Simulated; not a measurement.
Relaxation path of [Al(Me)(OSiH3)2]+ (start shape: pyramidal, angles summing to 284°). Level of theory: B3LYP (VWN5)/def2-TZVP, unrestricted.

```xyz
15

Al    -0.1895    -0.3305     1.4947
C     -1.0312    -1.7884     0.4428
H     -0.5966    -1.8932    -0.5500
H     -2.0992    -1.6004     0.3296
H     -0.9353    -2.7454     0.9572
O     -0.9014     0.9027     0.6049
Si    -1.5960     2.0497    -0.3160
H     -3.0110     2.0946     0.0599
H     -1.4114     1.6835    -1.7250
H     -0.9082     3.3032     0.0058
O      1.2364    -0.3305     0.6037
Si     2.5874    -0.3355    -0.2990
H      2.8424    -1.7235    -0.6906
H      3.6676     0.1869     0.5404
H      2.3462     0.5268    -1.4584
```
Charge +1, spin multiplicity 2.

Energy above the end point at the optimiser's evaluations (trial steps that it rejected included):

```tsv
evaluation	kcal/mol
1	52.92
4	11.03
8	1.68
11	0.33
15	0.08
18	0.05
22	0.04
25	0.04
28	0.03
32	0.02
35	0.02
39	0.03
42	0.01
45	0.01
49	0.01
52	0.00
56	0.01
59	0.00
63	0.00
66	0.00
```

Distances along the way (Å):

```tsv
evaluation	Al1–C2	O11–Si12	O6–Si7
1	1.99	1.62	1.63
14	2.23	1.68	1.69
27	2.22	1.68	1.68
40	2.22	1.68	1.68
53	2.22	1.68	1.68
66	2.22	1.68	1.68
```

Outcome: the intended bonds are there, in a shape that is planar with angles of 107°, 107° and 145°; minimum (C1). <S²> = 0.75.
